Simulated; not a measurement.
Species: SiBr$_{3}$, charge 0, multiplicity 2. It need not be the lowest isomer of its formula. 
Geometry from a B3LYP-D3(BJ)/def2-TZVP optimisation:
SMILES: Br[Si](Br)Br
```xyz
4

Si     0.0168    -0.0327     0.6426
Br     2.0884    -0.2923    -0.1553
Br    -0.7880     1.9619     0.0345
Br    -1.3071    -1.6565    -0.1362
```
Charge 0, spin multiplicity 2.

Parts of the frozen-core correlation energy in def2-TZVPP (hartree). Frozen orbitals: 47; correlated occupied orbitals by spin: 13 and 12; virtual: 126 and 127. Open shells are spin-unrestricted. Spin-orbit coupling is left out. Non-relativistic.

| term | value |
|---|---|
| reference (HF) | -8006.30600 |
| MP2 opposite-spin | [?] |
| MP2 same-spin | [?] |
| CCSD correlation | [?] |
| (T) | -0.02839 |
| T1 diagnostic | 0.014 |
| largest doubles amplitude | 0.025 |
| <S^2> of the reference | 0.759 |

Task: Fill in the missing entries.

Result: 
- MP2 opposite-spin, value: -0.42480
- MP2 same-spin, value: -0.14674
- CCSD correlation, value: -0.61506
